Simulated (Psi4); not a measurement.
Job for Psi4: SAPT0/aug-cc-pVDZ on CH4AsN (a complex), monomers drawn apart or pushed together.

```
memory 1800 MB

molecule dimer {
0 1
C     0.67961374    0.21391318   -0.39599654
N     1.23491063    0.01474633    0.58633894
H     0.16018253    0.39957832   -1.30911524
--
0 1
As   -0.84295157   -0.22702269    6.32365570
H     0.37994557    0.67531890    6.41177386
H     0.01258090   -1.47893960    6.18876193
H    -0.92262758   -0.37076416    7.84335632
units angstrom
symmetry c1
no_reorient
no_com
}

set {
  basis aug-cc-pVDZ
  scf_type df
  freeze_core true
}

energy('sapt0')
```

Program output:

```
[...]
==> Input File <==

--------------------------------------------------------------------------
memory 1800 MB

molecule dimer {
0 1
C     0.67961374    0.21391318   -0.39599654
N     1.23491063    0.01474633    0.58633894
H     0.16018253    0.39957832   -1.30911524
--
0 1
As   -0.84295157   -0.22702269    6.32365570
H     0.37994557    0.67531890    6.41177386
H     0.01258090   -1.47893960    6.18876193
H    -0.92262758   -0.37076416    7.84335632
units angstrom
symmetry c1
no_reorient
no_com
}

set {
  basis aug-cc-pVDZ
  scf_type df
  freeze_core true
}

energy('sapt0')
--------------------------------------------------------------------------


   => Loading Basis Set <=

    Name: AUG-CC-PVDZ
    Role: ORBITAL
    Keyword: BASIS
    atoms 1      entry C          line   182 file aug-cc-pvdz.gbs
    atoms 2      entry N          line   218 file aug-cc-pvdz.gbs
    atoms 3, 5-7 entry H          line    40 file aug-cc-pvdz.gbs
    atoms 4      entry AS         line  3108 file aug-cc-pvdz.gbs

   => Loading Basis Set <=

    Name: AUG-CC-PVDZ
    Role: ORBITAL
    Keyword: BASIS
    atoms 1      entry C          line   182 file aug-cc-pvdz.gbs
    atoms 2      entry N          line   218 file aug-cc-pvdz.gbs
    atoms 3, 5-7 entry H          line    40 file aug-cc-pvdz.gbs
    atoms 4      entry AS         line  3108 file aug-cc-pvdz.gbs


  //>>>>>>>>>>>>>>>>>>>>>>>>>>>>>>>>>>>//
  //              Dimer HF             //
  //<<<<<<<<<<<<<<<<<<<<<<<<<<<<<<<<<<<//

   => Libint2 <=

    Primary   basis highest AM E, G, H:  7, 6, 3
    Auxiliary basis highest AM E, G, H:  7, 7, 4
    Onebody   basis highest AM E, G, H:  -, -, -
    Solid Harmonics ordering:            Gaussian


   => Loading Basis Set <=

    Name: AUG-CC-PVDZ
    Role: ORBITAL
    Keyword: BASIS
    atoms 1      entry C          line   182 file aug-cc-pvdz.gbs
    atoms 2      entry N          line   218 file aug-cc-pvdz.gbs
    atoms 3, 5-7 entry H          line    40 file aug-cc-pvdz.gbs
    atoms 4      entry AS         line  3108 file aug-cc-pvdz.gbs


         ---------------------------------------------------------
                                   SCF
               by Justin Turney, Rob Parrish, Andy Simmonett
                          and Daniel G. A. Smith
                              RHF Reference
                        1 Threads,   1716 MiB Core
         ---------------------------------------------------------

  ==> Geometry <==

    Molecular point group: c1
    Full point group: C1

    Geometry (in Angstrom), charge = 0, multiplicity = 1:

       Center              X                  Y                   Z               Mass
    ------------   -----------------  -----------------  -----------------  -----------------
         C            0.679613740000     0.213913180000    -0.395996540000    12.000000000000
         N            1.234910630000     0.014746330000     0.586338940000    14.003074004430
         H            0.160182530000     0.399578320000    -1.309115240000     1.007825032230
         AS          -0.842951570000    -0.227022690000     6.323655700000    74.921594570000
         H            0.379945570000     0.675318900000     6.411773860000     1.007825032230
         H            0.012580900000    -1.478939600000     6.188761930000     1.007825032230
         H           -0.922627580000    -0.370764160000     7.843356320000     1.007825032230

  Running in c1 symmetry.

  Rotational constants: A =      0.50334  B =      0.00526  C =      0.00522 [cm^-1]
  Rotational constants: A =  15089.80262  B =    157.71510  C =    156.36028 [MHz]
  Nuclear repulsion =   99.829559415336362

  Charge       = 0
  Multiplicity = 1
  Electrons    = 50
  Nalpha       = 25
  Nbeta        = 25

  ==> Algorithm <==

  SCF Algorithm Type is DF.
  DIIS enabled.
  MOM disabled.
  Fractional occupation disabled.
  Guess Type is SAD.
  Energy threshold   = 1.00e-08
  Density threshold  = 1.00e-08
  Integral threshold = 1.00e-12

  ==> Primary Basis <==

  Basis Set: AUG-CC-PVDZ
    Blend: AUG-CC-PVDZ
    Number of shells: 52
    Number of basis functions: 118
    Number of Cartesian functions: 125
    Spherical Harmonics?: true
    Max angular momentum: 2

   => Loading Basis Set <=

    Name: (AUG-CC-PVDZ AUX)
    Role: JKFIT
    Keyword: DF_BASIS_SCF
    atoms 1      entry C          line   154 file aug-cc-pvdz-jkfit.gbs
    atoms 2      entry N          line   212 file aug-cc-pvdz-jkfit.gbs
    atoms 3, 5-7 entry H          line    70 file aug-cc-pvdz-jkfit.gbs
    atoms 4      entry AS         line  1158 file aug-cc-pvdz-jkfit.gbs

  ==> Integral Setup <==

  DFHelper Memory: AOs need 0.049 GiB; user supplied 1.257 GiB.
  SCF_SUBTYPE=INCORE selected. In-core MEM_DF algorithm will be used.
  Using in-core AOs.

  ==> MemDFJK: Density-Fitted J/K Matrices <==

    J tasked:                   Yes
    K tasked:                   Yes
    wK tasked:                   No
    OpenMP threads:               1
    Algorithm:  
[...]
02764   110A      3.839428   111A      3.840156
     112A      3.849664   113A      4.833682   114A      4.843354
     115A      5.645000   116A      6.911663   117A     18.657324
     118A     25.236657

    Final Occupation by Irrep:
              A
    DOCC [    18 ]
    NA   [    18 ]
    NB   [    18 ]

  @DF-RHF Final Energy: -2235.32085474573159

   => Energetics <=

    Nuclear Repulsion Energy =             35.0887929025385645
    One-Electron Energy =               -3185.0074611707404983
    Two-Electron Energy =                 914.5978135224703465
    Total Energy =                      -2235.3208547457315944

Computation Completed


Properties will be evaluated at   0.000000,   0.000000,   0.000000 [a0]

Properties computed using the SCF density matrix


 Multipole Moments:

 ------------------------------------------------------------------------------------
     Multipole            Electronic (a.u.)      Nuclear  (a.u.)        Total (a.u.)
 ------------------------------------------------------------------------------------

 L = 1.  Multiply by 2.5417464519 to convert [e a0] to [Debye]
 Dipole X            :         53.6964118          -53.5690169            0.1273950
 Dipole Y            :         16.3457320          -16.3766191           -0.0308871
 Dipole Z            :       -432.8941479          432.9826107            0.0884628
 Magnitude           :                                                    0.1581428

 ------------------------------------------------------------------------------------

  Constructing Basis Sets for SAPT...

   => Loading Basis Set <=

    Name: (AUG-CC-PVDZ AUX)
    Role: RIFIT
    Keyword: DF_BASIS_SAPT
    atoms 1      entry C          line   112 file aug-cc-pvdz-ri.gbs
    atoms 2      entry N          line   158 file aug-cc-pvdz-ri.gbs
    atoms 3, 5-7 entry H          line    30 file aug-cc-pvdz-ri.gbs
    atoms 4      entry AS         line   830 file aug-cc-pvdz-ri.gbs

   => Loading Basis Set <=

    Name: (AUG-CC-PVDZ AUX)
    Role: JKFIT
    Keyword: DF_BASIS_ELST
    atoms 1      entry C          line   154 file aug-cc-pvdz-jkfit.gbs
    atoms 2      entry N          line   212 file aug-cc-pvdz-jkfit.gbs
    atoms 3, 5-7 entry H          line    70 file aug-cc-pvdz-jkfit.gbs
    atoms 4      entry AS         line  1158 file aug-cc-pvdz-jkfit.gbs


  //>>>>>>>>>>>>>>>>>>>>>>>>>>>>>>>>>>>//
  //               SAPT0               //
  //<<<<<<<<<<<<<<<<<<<<<<<<<<<<<<<<<<<//



        SAPT0
    Ed Hohenstein
     6 June 2009

      Orbital Information
  --------------------------
    NSO        =       118
    NMO        =       118
    NRI        =       366
    NRI (Elst) =       494
    NOCC A     =         7
    NOCC B     =        18
    FOCC A     =         2
    FOCC B     =         9
    NVIR A     =       111
    NVIR B     =       100

    Elst10,r            =    -0.000146877022 [Eh]
    Exch10              =     0.000000369069 [Eh]
    Exch10 (S^2)        =     0.000000369069 [Eh]

    Maxiter = 50
    CPHF R converge = 1.000000E-08

    Iter     Energy [mEh]          dE [mEh]         Residual      Time [s]
       1      -0.00028471       0.000284707     2.506955e-04             0
       2      -0.00025477      -0.000029941     4.924309e-05             0
       3      -0.00029296       0.000038197     1.074894e-05             0
       4      -0.00029324       0.000000275     2.942292e-06             0
       5      -0.00029255      -0.000000687     8.985207e-07             0
       6      -0.00029269       0.000000135     4.889860e-07             0
       7      -0.00029271       0.000000024     1.815666e-07             0
       8      -0.00029269      -0.000000025     3.395426e-08             0
       9      -0.00029269       0.000000005     8.577091e-09             1

    CHF Iterations converged

    Maxiter = 50
    CPHF R converge = 1.000000E-08

    Iter     Energy [mEh]          dE [mEh]         Residual      Time [s]
       1      -0.01416886       0.014168858     6.602058e-04             0
       2      -0.01444074       0.000271880     1.520656e-04             0
       3      -0.01534641       0.000905675     2.415100e-05             0
       4      -0.01528481      -0.000061603     5.068734e-06             0
       5      -0.01528802       0.000003213     1.741794e-06             0
       6      -0.01528851       0.000000492     3.859919e-07             0
       7      -0.01528831      -0.000000205     4.307652e-08             0
       8      -0.01528832       0.000000009     6.764823e-09             0

    CHF Iterations converged

    Ind20,r (A<-B)      =    -0.000000292690 [Eh]
    Ind20,r (B<-A)      =    -0.000015288319 [Eh]
    Ind20,r             =    -0.000015581009 [Eh]
    Exch-Ind20,r (A<-B) =     0.000000011530 [Eh]
    Exch-Ind20,r (B<-A) =     0.000000038210 [Eh]
    Exch-Ind20,r        =     0.000000049740 [Eh]
    Disp20              =    -0.000085731191 [Eh]
    Disp20 (SS)         =    -0.000042865595 [Eh]
    Disp20 (OS)         =    -0.000042865595 [Eh]
    Exch-Disp20         =     0.000000072406 [Eh]
    Exch-Disp20 (SS)    =     0.000000052023 [Eh]
    Exch-Disp20 (OS)    =     0.000000020384 [Eh]

    SAPT Results
  --------------------------------------------------------------------------------------------------------
    Electrostatics                 -0.14687702 [mEh]      -0.09216672 [kcal/mol]      -0.38562557 [kJ/mol]
      Elst10,r                     -0.14687702 [mEh]      -0.09216672 [kcal/mol]      -0.38562557 [kJ/mol]

    Exchange                        0.00036907 [mEh]       0.00023159 [kcal/mol]       0.00096899 [kJ/mol]
      Exch10                        0.00036907 [mEh]       0.00023159 [kcal/mol]       0.00096899 [kJ/mol]
      Exch10(S^2)                   0.00036907 [mEh]       0.00023159 [kcal/mol]       0.00096899 [kJ/mol]

    Induction                      -0.01560681 [mEh]      -0.00979342 [kcal/mol]      -0.04097568 [kJ/mol]
      Ind20,r                      -0.01558101 [mEh]      -0.00977723 [kcal/mol]      -0.04090793 [kJ/mol]
      Exch-Ind20,r                  0.00004974 [mEh]       0.00003121 [kcal/mol]       0.00013059 [kJ/mol]
      delta HF,r (2)               -0.00007554 [mEh]      -0.00004740 [kcal/mol]      -0.00019834 [kJ/mol]

    Dispersion                     -0.08565878 [mEh]      -0.05375170 [kcal/mol]      -0.22489711 [kJ/mol]
      Disp20                       -0.08573119 [mEh]      -0.05379713 [kcal/mol]      -0.22508721 [kJ/mol]
      Exch-Disp20                   0.00007241 [mEh]       0.00004544 [kcal/mol]       0.00019010 [kJ/mol]
      Disp20 (SS)                  -0.04286560 [mEh]      -0.02689857 [kcal/mol]      -0.11254361 [kJ/mol]
      Disp20 (OS)                  -0.04286560 [mEh]      -0.02689857 [kcal/mol]      -0.11254361 [kJ/mol]
      Exch-Disp20 (SS)              0.00005202 [mEh]       0.00003264 [kcal/mol]       0.00013659 [kJ/mol]
      Exch-Disp20 (OS)              0.00002038 [mEh]       0.00001279 [kcal/mol]       0.00005352 [kJ/mol]

  Total HF                         -0.16211476 [mEh]      -0.10172855 [kcal/mol]      -0.42563225 [kJ/mol]
  Total SAPT0                      -0.24777355 [mEh]      -0.15548025 [kcal/mol]      -0.65052936 [kJ/mol]

  Special recipe for scaled SAPT0 (see Manual):
    Electrostatics sSAPT0          -0.14687702 [mEh]      -0.09216672 [kcal/mol]      -0.38562557 [kJ/mol]
    Exchange sSAPT0                 0.00036907 [mEh]       0.00023159 [kcal/mol]       0.00096899 [kJ/mol]
    Induction sSAPT0               -0.01560681 [mEh]      -0.00979342 [kcal/mol]      -0.04097568 [kJ/mol]
    Dispersion sSAPT0              -0.08565878 [mEh]      -0.05375170 [kcal/mol]      -0.22489711 [kJ/mol]
  Total sSAPT0                     -0.24777355 [mEh]      -0.15548025 [kcal/mol]      -0.65052936 [kJ/mol]
  --------------------------------------------------------------------------------------------------------



*** Psi4 exiting successfully. Buy a developer a beer!
```

The run finished.

Cost: very roughly 22 core-seconds.
